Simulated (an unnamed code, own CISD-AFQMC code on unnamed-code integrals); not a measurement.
CH2S, SMILES `[CH]S` (lower singlet; H–C–S–H torsion 0°) (charge 0, multiplicity 1). This singlet lies 0.81 eV below the relaxed triplet at the level composite: frozen-core CCSD(T) with HF/cc-pVQZ and the correlation energy extrapolated as X^-3 from cc-pVTZ and cc-pVQZ, plus CCSDT(Q) minus CCSD(T) in cc-pVDZ // PBE0-D3(BJ)/def2-TZVP (unnamed code).

Z-matrix (Å, degrees):
```
S
C 1 1.6203
H 2 1.0975 1 112.49
H 1 1.3810 2 110.44 3 -0.02
```
Charge 0, multiplicity 1.

Frozen-core correlation energies in cc-pVDZ at a geometry from PBE0-D3(BJ)/def2-TZVP, on an HF energy of -436.45565 Ha (<S^2> = 0.00, restricted and unstable towards unrestricted orbitals). Wave-function levels are from the unnamed code, the walk from an own CISD-AFQMC code on the unnamed code integrals (time step 0.005/Ha, trial state from CCSD amplitudes, largest double 0.09).

```tsv
level	correlation energy (mHa)
MP2	-252.8
CCSD	-286.2
CCSD(T)	-296.7
CCSDTQ	-298.6
```

Task: What correlation energy does phaseless AFQMC give, and where does it lie among these levels?

Result: -298.4 ± 0.4 mHa (one standard error). AFQMC minus each level: MP2 -45.6 mHa, CCSD -12.3 mHa, CCSD(T) -1.7 mHa, CCSDTQ +0.1 mHa.
